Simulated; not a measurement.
The structure below was handed to an optimiser as a first guess. C3Ge3, start arrangement: pentagonal pyramid, atoms in the order Ge-C-Ge-C-Ge-C.

```xyz
6

Ge     1.6262     0.0000    -0.1689
C      0.5025     1.5466    -0.1689
Ge    -1.3156     0.9559    -0.1689
C     -1.3156    -0.9559    -0.1689
Ge     0.5025    -1.5466    -0.1689
C      0.0000     0.0000     0.8443
```
Charge 0, spin multiplicity 1.

### Question
Does this structure survive relaxation with PBE0-D3(BJ)/def2-TZVP, restricted, and what comes out?

### Answer
After 15 energy evaluations the energy has fallen by 909.3 kJ/mol and the atoms rearrange to a network that is three-dimensional, 9 bonds (2 C with 3 neighbours, 1 C with 5 neighbours, 2 Ge with 2 neighbours, 1 Ge with 3 neighbours). Against the start: No longer counted as bonds: Ge1–Ge5 (1.91 → 3.66 Å). Newly counted as bonds: C2–C6 (1.92 → 1.45 Å), C4–C6 (1.92 → 1.45 Å). The end point (Cs): minimum.

Final geometry:
Bond lengths (Å): Ge1–C2 1.854, Ge1–C6 2.078, C2–Ge3 2.002, C2–C6 1.449, Ge3–C4 2.001, Ge3–C6 2.265, C4–Ge5 1.853, C4–C6 1.449, Ge5–C6 2.079; angles (°): C2–Ge1–C6 42.8, Ge1–C2–Ge3 147.9, Ge1–C2–C6 76.9, Ge3–C2–C6 80.3, C2–Ge3–C4 75.8, C2–Ge3–C6 39.1, C4–Ge3–C6 39.1, Ge3–C4–Ge5 148.0, Ge3–C4–C6 80.3, Ge5–C4–C6 77.0, C4–Ge5–C6 42.8, Ge1–C6–C2 60.3, Ge1–C6–Ge3 117.1, Ge1–C6–C4 175.8, Ge1–C6–Ge5 123.2, C2–C6–Ge3 60.6, C2–C6–C4 116.1, C2–C6–Ge5 175.8, Ge3–C6–C4 60.6, Ge3–C6–Ge5 117.0, C4–C6–Ge5 60.3.

Another start of this set ends 81.9 kJ/mol lower at this level (three-dimensional, 11 bonds (1 C with 2 neighbours, 1 C with 4 neighbours, 1 C with 5 neighbours, 2 Ge with 3 neighbours, 1 Ge with 5 neighbours); Cs). The multiplicity was held at 1; other spin states were not compared, and one may lie lower. Bonds are judged by distance (1.2 times the sum of covalent radii, 1.32 for bridging hydrogen, 1.5 where pieces are held stiffly; atoms across a flat four-ring of two O, N, S or halogen bridges, and doubly bridged s-block atoms, are not joined).
